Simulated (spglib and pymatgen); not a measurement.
Space group Pm-3m (No. 221); a = b = c = 4.751 Å, α = β = γ = 90.00°

```
atom  site  symmetry       x       y       z
----  ----  --------  ------  ------  ------
Dy      3c    4/mm.m  0.0000  0.5000  0.5000
Al      1a      m-3m  0.0000  0.0000  0.0000
N       1b      m-3m  0.5000  0.5000  0.5000
```

Task: Generate every atomic position in the conventional cell.

Result: 5 atoms, in fractional coordinates:

```tsv
atom	x	y	z
Dy	0.0000	0.5000	0.5000
Dy	0.5000	0.0000	0.5000
Dy	0.5000	0.5000	0.0000
Al	0.0000	0.0000	0.0000
N	0.5000	0.5000	0.5000
```

The structure is the DFT-relaxed one (GGA, GGA+U or r2SCAN) of Materials Project entry mp-1017557. By spglib and pymatgen, symprec 0.01 Å.
